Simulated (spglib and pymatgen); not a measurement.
## Rb$_{2}$ErAgCl$_{6}$: one structure

Space group Fm-3m (No. 225); a = 10.7341 Å, b = 10.7341 Å, c = 10.7341 Å, α = 90.00°, β = 90.00°, γ = 90.00°

| atom | site | symmetry | x | y | z |
|---|---|---|---|---|---|
| Rb | 8c | -43m | 0.2500 | 0.2500 | 0.2500 |
| Er | 4a | m-3m | 0.0000 | 0.0000 | 0.0000 |
| Ag | 4b | m-3m | 0.5000 | 0.5000 | 0.5000 |
| Cl | 24e | 4m.m | 0.0000 | 0.0000 | 0.2434 |

Task: With the formal charges Rb +1, Er +3, Ag +1, Cl -1, give the electrostatic site potentials and the Ewald energy per formula unit.

Result: Ewald energy -72.43 eV per Rb2ErAgCl6 (-6989 kJ/mol). Potentials: Rb (8c) -7.22 V, Er (4a) -21.97 V, Ag (4b) -11.28 V, Cl (24e) 8.87 V (zero of potential: the cell average). This is the point-charge term alone, without repulsion, polarisation or covalency.

Coordinates from mp-1111636 of the Materials Project (computed, not measured). Analysis: spglib and pymatgen, 0.01 Å.
